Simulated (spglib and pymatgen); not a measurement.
Space group Pm-3m (No. 221); a = 4.972 Å, b = 4.972 Å, c = 4.972 Å, α = 90.00°, β = 90.00°, γ = 90.00°

```csv
atom,site,symmetry,x,y,z
Ca,1b,m-3m,0.5000,0.5000,0.5000
Bi,3d,4/mm.m,0.0000,0.0000,0.5000
```

Problem. Which reflections appear in the electron diffraction pattern down [111]?

Solution. one of each Friedel pair, out to 0.75 1/Å (kinematic intensities, thin crystal, no double diffraction; above 0.5 % of the strongest):

```csv
hkl,g (1/Å),d (Å),I (%)
1 0 -1,0.284,3.516,5.7
1 -1 0,0.284,3.516,5.7
0 1 -1,0.284,3.516,5.7
2 -1 -1,0.493,2.030,3.7
1 1 -2,0.493,2.030,3.7
1 -2 1,0.493,2.030,3.7
2 0 -2,0.569,1.758,100
2 -2 0,0.569,1.758,100
0 2 -2,0.569,1.758,100
3 -1 -2,0.753,1.329,1.9
3 -2 -1,0.753,1.329,1.9
2 1 -3,0.753,1.329,1.9
2 -3 1,0.753,1.329,1.9
1 2 -3,0.753,1.329,1.9
1 -3 2,0.753,1.329,1.9
```

The structure is the DFT-relaxed one (GGA, GGA+U or r2SCAN) of Materials Project entry mp-866006. (spglib and pymatgen; tolerance 0.01 Å.)
